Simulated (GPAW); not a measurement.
## Fe2 Mo1 Fe2 001: parallel and opposed starts

A self-consistent run ends on one state, which hangs on the start. Several orders of Fe2 Mo1 Fe2 001 are started in GPAW and their energies compared.

Method: PBE; plane waves with GPAW's PAW setups, scalar-relativistic, in GPAW 26.7.0.

### Step 1. Set-up

The cell holds 5 atoms: 4 Fe and 1 Mo. Its edges and angles: a = 3.147 Å, b = 3.147 Å, c = 17.148 Å, α = 90.0°, β = 90.0°, γ = 90.0°. ideal sites on the substrate's mesh, layer spacings from atomic volumes, unrelaxed, 12 A of vacuum. Vacuum lies along c.

As a file:

```cif
data_structure
_symmetry_space_group_name_H-M 'P 1'
_symmetry_Int_Tables_number 1
_cell_length_a 3.1470
_cell_length_b 3.1470
_cell_length_c 17.1476
_cell_angle_alpha 90.000
_cell_angle_beta 90.000
_cell_angle_gamma 90.000
_cell_volume 169.82
loop_
_atom_site_label
_atom_site_type_symbol
_atom_site_fract_x
_atom_site_fract_y
_atom_site_fract_z
_atom_site_occupancy
Fe1 Fe 0.00000 0.00000 0.34990 1
Fe2 Fe 0.50000 0.50000 0.41939 1
Mo3 Mo 0.00000 0.00000 0.50000 1
Fe4 Fe 0.50000 0.50000 0.58061 1
Fe5 Fe 0.00000 0.00000 0.65010 1
```

### Step 2. Run 1 (ferro ++++)

Parallel moments need no larger cell; this start tests for a ferromagnetic state only.

order1.py

```python
import json
import numpy as np
from ase import Atoms
from ase.parallel import paropen, parprint
from gpaw import GPAW

atoms = Atoms(['Fe', 'Fe', 'Mo', 'Fe', 'Fe'],
    cell=[[3.147, 0.0, 0.0],
         [0.0, 3.147, 0.0],
         [0.0, 0.0, 17.147618]],
    scaled_positions=[[0.0, 0.0, 0.349903],
         [0.5, 0.5, 0.419387],
         [0.0, 0.0, 0.5],
         [0.5, 0.5, 0.580613],
         [0.0, 0.0, 0.650097]],
    pbc=True,
    magmoms=[2.6, 2.6, 0.0, 2.6, 2.6])
atoms.calc = GPAW(mode={'name': 'pw', 'ecut': 450},
    xc='PBE',
    kpts={'size': (20, 20, 1), 'gamma': True},
    occupations={'name': 'fermi-dirac', 'width': 0.05},
    convergence={'density': 1e-05, 'energy': 1e-05},
    maxiter=200,
    mixer={'name': 'pulay', 'beta': 0.03, 'nmaxold': 8, 'weight': 100},
    symmetry={'tolerance': 1e-4},
    txt='order1.txt')
e = atoms.get_potential_energy(force_consistent=True)
res = {'free_energy': e, 'energy_sigma0': atoms.get_potential_energy(), 'fermi_energy': atoms.calc.get_fermi_level()}
res['moments'] = atoms.get_magnetic_moments().tolist()
res['total'] = atoms.get_magnetic_moment()
parprint('site moments (muB):', np.round(res['moments'], 3))
parprint(f"total moment: {res['total']:.3f} muB")
parprint(f'free energy: {e:.6f} eV')
atoms.calc.write('order1.gpw')
with paropen('results.json', 'w') as f:
    json.dump(res, f)
```

On the command line:

```
$ OMP_NUM_THREADS=1 mpirun -n 4 gpaw python order1.py > order1.log
```

Numbers of over 12 decimals in the logs are rounded to 6 here.

Log:

```text
site moments (muB): [ 2.84   2.043 -0.446  2.043  2.84 ]
total moment: 9.450 muB
free energy: -43.643661 eV

--- order1.txt ---
Input parameters:
  mode=PW(ecut=450),
  convergence={'density': 1e-05, 'energy': 1e-05},
  kpts=MonkhorstPack(size=(20, 20, 1), gamma=True),
  maxiter=200,
  mixer=Pulay(name='pulay', nmaxold=8, beta=0.03, weight=100, sigma=0.015, g_ss=None),
  occupations=Occupations(name='fermi-dirac', width=0.05),
  symmetry=Symmetry(tolerance=0.0001),
  xc=XC(name='PBE')

Diagonalizing LCAO Hamiltonian
Converting LCAO to pw mode
   .-------.
  /|       |
 * |       |
 | |       |
 | |       |
 | |       |
 | |       |
 | |       |
 | |       |
 Fe|       |
 | |  Fe   |
 | |       |
 | |       |
 Mo|  Fe   |
 | |       |
 | |       |
 Fe|       |
 | |       |
 | |       |
 | |       |
 | |       |
 | .-------.
 |/       /
 *-------*

Atoms  # Å, Bohr magnetons
|   | symbol |        x |        y |         z |    initial magnetic moments |
|---|--------|----------|----------|-----------|-----------------------------|
| 0 |     Fe | 0.000000 | 0.000000 |  6.000003 | ( 0.0000,  0.0000,  2.6000) |
| 1 |     Fe | 1.573500 | 1.573500 |  7.191488 | ( 0.0000,  0.0000,  2.6000) |
| 2 |     Mo | 0.000000 | 0.000000 |  8.573809 | ( 0.0000,  0.0000,  0.0000) |
| 3 |     Fe | 1.573500 | 1.573500 |  9.956130 | ( 0.0000,  0.0000,  2.6000) |
| 4 |     Fe | 0.000000 | 0.000000 | 11.147615 | ( 0.0000,  0.0000,  2.6000) |

Unit cell  # Å
| periodic |        x |        y |         z |   lengths |    angles |
|----------|----------|----------|-----------|-----------|-----------|
|      yes | 3.147000 | 0.000000 |  0.000000 |  3.147000 | 90.000000 |
|      yes | 0.000000 | 3.147000 |  0.000000 |  3.147000 | 90.000000 |
|      yes | 0.000000 | 0.000000 | 17.147618 | 17.147618 | 90.000000 |

Number of symmetries: 16

BZ-sampling:
  Number of BZ points: 400
  Number of IBZ points: 66

  Monkhorst-Pack size: [20, 20, 1]
  Monkhorst-Pack shift: [0.025, 0.025, 0.0]

K-points  # in reciprocal-cell coordinates
|     |                                coordinates |     weight |
|-----|--------------------------------------------|------------|
|   0 | ( -0.00000000,  -0.00000000,   0.00000000) | 0.00250000 |
|   1 | (  0.05000000,  -0.00000000,   0.00000000) | 0.01000000 |
|   2 | (  0.05000000,   0.05000000,   0.00000000) | 0.01000000 |
|   3 | (  0.10000000,  -0.00000000,   0.00000000) | 0.01000000 |
|   4 | (  0.10000000,   0.05000000,   0.00000000) | 0.02000000 |
|   5 | (  0.10000000,   0.10000000,   0.00000000) | 0.01000000 |
|   6 | (  0.15000000,  -0.00000000,   0.00000000) | 0.01000000 |
|   7 | (  0.15000000,   0.05000000,   0.00000000) | 0.02000000 |
|   8 | (  0.15000000,   0.10000000,   0.00000000) | 0.02000000 |
|   9 | (  0.15000000,   0.15000000,   0.00000000) | 0.01000000 |
| ... |                                            |            |
|  65 | (  0.50000000,   0.50000000,   0.00000000) | 0.00250000 |

Plane wave coefficients: 3739
Cutoff: 450.000000 eV

Spin-components: 2 (collinear spins)
Bands:           38
Projectors:      30
Spin-degeneracy: 1
Datatype:        complex128

Parallelization:
  kpt:    4
  domain: 1
  band:   1

Density:
  Valence electrons: 46.0
  Components: 2
  Grid points: [16 16 84]
  Charge: 0.0  # |e|

Potential:
  Grid points: [16 16 84]

species:
  Fe:
    name:    Iron
    Z:       26.0
    valence: 8
    core:    18
    charge:  0.0  # [|e|]
    compensation charges:
      type: gauss
      rc: 0.33  # [Å]
      lmax: 2
    cutoffs:
      filter: 2.06  # [Å]
      core: 2.67  # [Å]
    projectors
    | kind |    occ | energy [eV] | rcut [Å] |
    |------|--------|-------------|----------|
    |   4s |  2.000 |      -5.291 |    1.164 |
    |   4p |  0.000 |      -1.326 |    1.058 |
    |   3d |  6.000 |      -7.505 |    1.058 |
    |    s |        |      21.920 |    1.164 |
    |    p |        |      25.885 |    1.058 |
    |    d |        |      19.706 |    1.058 |

    Using partial waves for Fe as LCAO basis

  Mo:
    name:    Molybdenum
    Z:       42.0
    valence: 14
    core:    28
    charge:  0.0  # [|e|]
    compensation charges:
      type: gauss
      rc: 0.38  # [Å]
      lmax: 2
    cutoffs:
      filter: 2.16  # [Å]
      core: 1.42  # [Å]
    projectors
    | kind |    occ | energy [eV] | rcut [Å] |
    |------|--------|-------------|----------|
    |   4s |  2.000 |     -64.307 |    1.238 |
    |   5s |  1.000 |      -4.084 |    1.238 |
    |   4p |  6.000 |     -38.491 |    1.296 |
    |   5p |  0.000 |      -1.044 |    1.296 |
    |   4d |  5.000 |      -3.754 |    1.296 |
    |    d |        |      23.458 |    1.296 |

    Using partial waves for Mo as LCAO basis

Reference energy: -248611.891031  # eV

eigensolver:
  PPCG
  Converge bands: occupied
  niter=2

density mixing:
  Pulay-Mixer
  Linear mixing parameters: 0.03
  Old densities: 8
  Fourier metric: weight=100, sigma=0.015

occupation numbers:
  Fermi-Dirac:
    width: 0.0500  # eV

poisson solver:
  ecut: 3600.000000  # eV

xc functional:
  name: PBE with 2 nearest neighbor stencil

convergence criteria:
- Maximum integral of absolute [dens]ity change: 1e-05 electrons / valence electron
- Maximum [total energy] change in last 3 cyles: 1e-05 eV / valence electron
- Maximum integral of absolute [eigenst]ate change: 4e-08 eV^2 / valence electron
maximum number of iterations: 200

SCF iterations
|iter     |      energy | eigst |  dens |  magmom |
|---------|-------------|-------|-------|---------|
|iter:   1|       0s |  -48.106893 | +0.37 |       | +10.4194|
|iter:   2|       6s |  -46.570229 | -1.31 | -0.68 | +10.3628|
|iter:   3|      12s |  -44.661803 | -1.30 | -0.76 | +10.2235|
|iter:   4|      17s |  -44.208601 | -1.98 | -0.93 | +10.1658|
|iter:   5|      23s |  -43.368893 | -0.94 | -0.98 |  +9.9706|
|iter:   6|      29s |  -43.383879 | -2.19 | -1.21 |  +9.9750|
|iter:   7|      35s |  -43.385840 | -3.02 | -1.20 |  +9.9680|
|iter:   8|      41s |  -43.392535 | -2.24 | -1.21 |  +9.8856|
|iter:   9|      47s |  -43.481921 | -2.04 | -1.33 |  +9.7839|
|iter:  10|      53s |  -43.540765 | -1.75 | -1.43 |  +9.8466|
[... 30 iterations left out ...]
|iter:  41|     214s |  -43.619798c| -8.01c| -4.39 |  +9.4516|
|iter:  42|     217s |  -43.619799c| -8.13c| -4.42 |  +9.4515|
|iter:  43|     220s |  -43.619800c| -7.91c| -4.40 |  +9.4511|
|iter:  44|     222s |  -43.619800c| -8.46c| -4.44 |  +9.4511|
|iter:  45|     225s |  -43.619799c| -8.23c| -4.46 |  +9.4509|
|iter:  46|     228s |  -43.619799c| -7.71c| -4.54 |  +9.4504|
|iter:  47|     231s |  -43.619799c| -8.23c| -4.79 |  +9.4503|
|iter:  48|     234s |  -43.619799c| -8.61c| -4.81 |  +9.4503|
|iter:  49|     236s |  -43.619799c| -8.04c| -4.83 |  +9.4500|
|iter:  50|     239s |  -43.619799c| -8.43c| -5.03c|  +9.4500|

Converged in 50 steps
Energy contributions relative to reference atoms: (reference = -248611.891031)

Energy contributions:
  Kinetic:          13.559722
  Coulomb:         -15.162963
  Zero:              0.229462
  External:          0.000000
  Xc:              -42.222159
  Entropy:          -0.047724
  Spinorbit:         0.000000
  ----------------------------
  Free energy:     -43.643661
  Extrapolated:    -43.619799

dipole moment: (-27.059108, -27.059108, -0.000336)  # |e|*Ang

Total magnetic moment: (0.000000, 0.000000, 9.450016)

Local magnetic moments
|        x |        y |         z |
|----------|----------|-----------|
| 0.000000 | 0.000000 |  2.840485 |  # Fe   0
| 0.000000 | 0.000000 |  2.042764 |  # Fe   1
| 0.000000 | 0.000000 | -0.446457 |  # Mo   2
| 0.000000 | 0.000000 |  2.042764 |  # Fe   3
| 0.000000 | 0.000000 |  2.840485 |  # Fe   4

Fermi level: 1.810
Eigenvalues  # (at kpt = [-0.000, -0.000, 0.000])
| band index |      eig [eV] | occ [0-1] |      eig [eV] | occ [0-1] |
|------------|---------------|-----------|---------------|-----------|
|          0 |       -59.198 |     1.000 |       -59.476 |     1.000 |
|        ... |               |           |               |           |
|         15 |        -0.771 |     1.000 |         1.225 |     1.000 |
|         16 |        -0.771 |     1.000 |         1.410 |     1.000 |
|         17 |        -0.679 |     1.000 |         1.410 |     1.000 |
|         18 |        -0.183 |     1.000 |         1.829 |     0.410 |
|         19 |        -0.085 |     1.000 |         1.829 |     0.410 |
|         20 |        -0.034 |     1.000 |         1.838 |     0.366 |
|         21 |         0.009 |     1.000 |         1.875 |     0.215 |
|         22 |         0.009 |     1.000 |         2.418 |     0.000 |
|         23 |         0.030 |     1.000 |         2.418 |     0.000 |
|         24 |         0.030 |     1.000 |         2.613 |     0.000 |
|         25 |         0.697 |     1.000 |         2.794 |     0.000 |
|         26 |         1.034 |     1.000 |         3.185 |     0.000 |
|         27 |         1.517 |     0.997 |         3.243 |     0.000 |
|         28 |         2.192 |     0.000 |         3.510 |     0.000 |
|         29 |         2.619 |     0.000 |         3.660 |     0.000 |
|         30 |         2.619 |     0.000 |         3.660 |     0.000 |
|        ... |               |           |               |           |
|         37 |         9.685 |     0.000 |         9.904 |     0.000 |

No gap
No difference between direct/indirect transitions
```

It took 4.2 min on 4 MPI ranks of Arm Neoverse V2, shared host; peak memory 1.1 GiB.

Spin moment in the augmentation sphere by atom:

```tsv
atom	spin moment in the augmentation sphere (μB)
Fe1	2.84
Fe2	2.04
Mo3	-0.45
Fe4	2.04
Fe5	2.84
```

This step gave:

| Quantity | Value |
| --- | --- |
| magnetization | 9.450 μB |
| final state | ferromagnetic |

After 50 cycles the largest moment stands at 2.84 μB.

### Step 3. Order 2, typed as antiferro ++--

Another pattern of signs weighs the neighbour shells otherwise.

order2.py is the script of step 2 with these lines changed:

```diff
@@ -16,3 +16,3 @@
     pbc=True,
-    magmoms=[2.6, 2.6, 0.0, 2.6, 2.6])
+    magmoms=[2.6, 2.6, 0.0, -2.6, -2.6])
 atoms.calc = GPAW(mode={'name': 'pw', 'ecut': 450},
@@ -25,3 +25,3 @@
     symmetry={'tolerance': 1e-4},
-    txt='order1.txt')
+    txt='order2.txt')
 e = atoms.get_potential_energy(force_consistent=True)
@@ -33,3 +33,3 @@
 parprint(f'free energy: {e:.6f} eV')
-atoms.calc.write('order1.gpw')
+atoms.calc.write('order2.gpw')
 with paropen('results.json', 'w') as f:
```

On the command line:

```
$ OMP_NUM_THREADS=1 mpirun -n 4 gpaw python order2.py > order2.log
```

Log:

```text
site moments (muB): [ 2.896  2.065  0.    -2.065 -2.896]
total moment: 0.000 muB
free energy: -43.692882 eV

--- order2.txt ---
Input parameters:
  mode=PW(ecut=450),
  convergence={'density': 1e-05, 'energy': 1e-05},
  kpts=MonkhorstPack(size=(20, 20, 1), gamma=True),
  maxiter=200,
  mixer=Pulay(name='pulay', nmaxold=8, beta=0.03, weight=100, sigma=0.015, g_ss=None),
  occupations=Occupations(name='fermi-dirac', width=0.05),
  symmetry=Symmetry(tolerance=0.0001),
  xc=XC(name='PBE')

Diagonalizing LCAO Hamiltonian
Converting LCAO to pw mode
   .-------.
  /|       |
 * |       |
 | |       |
 | |       |
 | |       |
 | |       |
 | |       |
 | |       |
 Fe|       |
 | |  Fe   |
 | |       |
 | |       |
 Mo|  Fe   |
 | |       |
 | |       |
 Fe|       |
 | |       |
 | |       |
 | |       |
 | |       |
 | .-------.
 |/       /
 *-------*

Atoms  # Å, Bohr magnetons
|   | symbol |        x |        y |         z |    initial magnetic moments |
|---|--------|----------|----------|-----------|-----------------------------|
| 0 |     Fe | 0.000000 | 0.000000 |  6.000003 | ( 0.0000,  0.0000,  2.6000) |
| 1 |     Fe | 1.573500 | 1.573500 |  7.191488 | ( 0.0000,  0.0000,  2.6000) |
| 2 |     Mo | 0.000000 | 0.000000 |  8.573809 | ( 0.0000,  0.0000,  0.0000) |
| 3 |     Fe | 1.573500 | 1.573500 |  9.956130 | ( 0.0000,  0.0000, -2.6000) |
| 4 |     Fe | 0.000000 | 0.000000 | 11.147615 | ( 0.0000,  0.0000, -2.6000) |

Unit cell  # Å
| periodic |        x |        y |         z |   lengths |    angles |
|----------|----------|----------|-----------|-----------|-----------|
|      yes | 3.147000 | 0.000000 |  0.000000 |  3.147000 | 90.000000 |
|      yes | 0.000000 | 3.147000 |  0.000000 |  3.147000 | 90.000000 |
|      yes | 0.000000 | 0.000000 | 17.147618 | 17.147618 | 90.000000 |

Number of symmetries: 8

BZ-sampling:
  Number of BZ points: 400
  Number of IBZ points: 66

  Monkhorst-Pack size: [20, 20, 1]
  Monkhorst-Pack shift: [0.025, 0.025, 0.0]

Plane wave coefficients: 3739
Cutoff: 450.000000 eV

Spin-components: 2 (collinear spins)
Bands:           32
Projectors:      30
Spin-degeneracy: 1
Datatype:        complex128

Parallelization:
  kpt:    4
  domain: 1
  band:   1

Density:
  Valence electrons: 46.0
  Components: 2
  Grid points: [16 16 84]
  Charge: 0.0  # |e|

Potential:
  Grid points: [16 16 84]

[... setups left out ...]
Reference energy: -248611.891031  # eV

eigensolver:
  PPCG
  Converge bands: occupied
  niter=2

density mixing:
  Pulay-Mixer
  Linear mixing parameters: 0.03
  Old densities: 8
  Fourier metric: weight=100, sigma=0.015

occupation numbers:
  Fermi-Dirac:
    width: 0.0500  # eV

poisson solver:
  ecut: 3600.000000  # eV

xc functional:
  name: PBE with 2 nearest neighbor stencil

convergence criteria:
- Maximum integral of absolute [dens]ity change: 1e-05 electrons / valence electron
- Maximum [total energy] change in last 3 cyles: 1e-05 eV / valence electron
- Maximum integral of absolute [eigenst]ate change: 4e-08 eV^2 / valence electron
maximum number of iterations: 200

SCF iterations
|iter     |      energy | eigst |  dens |  magmom |
|---------|-------------|-------|-------|---------|
|iter:   1|       0s |  -47.960547 | +0.39 |       |  +0.0000|
|iter:   2|       4s |  -46.461035 | -1.10 | -0.71 |  +0.0000|
|iter:   3|       9s |  -44.623759 | -0.86 | -0.80 |  -0.0000|
|iter:   4|      14s |  -44.198936 | -1.67 | -0.96 |  -0.0000|
|iter:   5|      19s |  -43.415953 | -0.63 | -1.01 |  -0.0000|
|iter:   6|      24s |  -43.431314 | -2.14 | -1.25 |  -0.0000|
|iter:   7|      29s |  -43.434316 | -2.97 | -1.24 |  -0.0000|
|iter:   8|      34s |  -43.463014 | -1.85 | -1.25 |  +0.0000|
|iter:   9|      39s |  -43.507642 | -1.89 | -1.32 |  -0.0000|
|iter:  10|      44s |  -43.480045 | -2.51 | -1.42 |  +0.0000|
[... 32 iterations left out ...]
|iter:  43|     203s |  -43.670555c| -7.68c| -4.16 |  +0.0000|
|iter:  44|     206s |  -43.670555c| -8.01c| -4.20 |  +0.0000|
|iter:  45|     208s |  -43.670555c| -8.30c| -4.25 |  +0.0000|
|iter:  46|     210s |  -43.670554c| -7.76c| -4.29 |  +0.0000|
|iter:  47|     215s |  -43.670553c| -7.58c| -4.43 |  -0.0000|
|iter:  48|     217s |  -43.670552c| -7.95c| -4.69 |  -0.0000|
|iter:  49|     220s |  -43.670552c| -8.16c| -4.79 |  -0.0000|
|iter:  50|     222s |  -43.670552c| -8.61c| -4.86 |  -0.0000|
|iter:  51|     224s |  -43.670552c| -8.54c| -4.92 |  -0.0000|
|iter:  52|     227s |  -43.670551c| -8.59c| -5.00c|  +0.0000|

Converged in 52 steps
Energy contributions relative to reference atoms: (reference = -248611.891031)

Energy contributions:
  Kinetic:          13.329426
  Coulomb:         -14.875468
  Zero:              0.223394
  External:          0.000000
  Xc:              -42.325573
  Entropy:          -0.044661
  Spinorbit:         0.000000
  ----------------------------
  Free energy:     -43.692882
  Extrapolated:    -43.670551

dipole moment: (-27.065285, -27.065285, -0.000334)  # |e|*Ang

Total magnetic moment: (0.000000, 0.000000, 0.000000)

Local magnetic moments
|        x |        y |         z |
|----------|----------|-----------|
| 0.000000 | 0.000000 |  2.895904 |  # Fe   0
| 0.000000 | 0.000000 |  2.064794 |  # Fe   1
| 0.000000 | 0.000000 |  0.000000 |  # Mo   2
| 0.000000 | 0.000000 | -2.064794 |  # Fe   3
| 0.000000 | 0.000000 | -2.895904 |  # Fe   4

Fermi level: 1.736
Eigenvalues  # (at kpt = [-0.000, -0.000, 0.000])
| band index |      eig [eV] | occ [0-1] |      eig [eV] | occ [0-1] |
|------------|---------------|-----------|---------------|-----------|
|          0 |       -59.312 |     1.000 |       -59.312 |     1.000 |
|        ... |               |           |               |           |
|         17 |        -0.088 |     1.000 |        -0.088 |     1.000 |
|         18 |         0.475 |     1.000 |         0.475 |     1.000 |
|         19 |         1.041 |     1.000 |         1.041 |     1.000 |
|         20 |         1.168 |     1.000 |         1.168 |     1.000 |
|         21 |         1.224 |     1.000 |         1.224 |     1.000 |
|         22 |         1.224 |     1.000 |         1.224 |     1.000 |
|         23 |         1.692 |     0.710 |         1.692 |     0.710 |
|         24 |         1.692 |     0.710 |         1.692 |     0.710 |
|         25 |         1.824 |     0.149 |         1.824 |     0.149 |
|         26 |         2.402 |     0.000 |         2.402 |     0.000 |
|         27 |         2.821 |     0.000 |         2.821 |     0.000 |
|         28 |         3.101 |     0.000 |         3.101 |     0.000 |
|         29 |         3.264 |     0.000 |         3.264 |     0.000 |
|         30 |         3.264 |     0.000 |         3.264 |     0.000 |
|         31 |         3.745 |     0.000 |         3.745 |     0.000 |

No gap
No difference between direct/indirect transitions
```

Elapsed: 3.9 min, on 4 MPI ranks; peak memory 1.1 GiB; 16 min of CPU time.

Spin moment in the augmentation sphere by atom:

```tsv
atom	spin moment in the augmentation sphere (μB)
Fe1	2.90
Fe2	2.06
Mo3	0.00
Fe4	-2.06
Fe5	-2.90
```

Numbers from this step:

```
magnetization : 0 μB
final state   : antiferromagnetic
```

It lies 12.3 meV a seeded atom under the first start, and its largest moment is 2.90 μB against 2.84 μB.

### Step 4. The states side by side

These are free energies at a smearing of 0.05 eV, so its entropy term is in the differences. They are divided by the number of seeded atoms, so that cells of unlike size compare.

Orders:

```tsv
start	final state	typed order kept	energy over the lowest (meV a seeded atom)	largest site moment (μB)	net moment (μB a primitive cell)	mesh matched	CPU time (s)
ferro ++++	ferromagnetic	yes	12.31	2.84	9.45	yes	998
antiferro ++--	antiferromagnetic	yes	0	2.896	0	yes	945.8
```

### Step 5. Results

```json
{"lowest state found": "antiferromagnetic (typed antiferro ++--)", "largest site moment": "2.90 μB", "next state": "ferromagnetic, 12.3 meV a seeded atom higher"}
```

What this shows: The lowest state found is antiferromagnetic, reached from the start antiferro ++--, with moments up to 2.90 μB. The next state costs 12 meV a seeded atom. This is the lowest of 2 finished starts, no proof of the ground state.

[Logs and program files are shortened in this print: banners, set-up blocks, solver, clock and traceback lines can be left out without a mark of their own.]

[Logs are printed without paths, hosts, clocks, repeated set-up lines and the standing remarks that a program may print on its own settings, such as how far it seeks lower states.]

[Hosts, paths, dates, database ids (printed as entryN), source tags and the programs' standing remarks are cut or masked in the printed files.]

[Where a cell is said to come from a database of computed structures, the database is the Materials Project.]
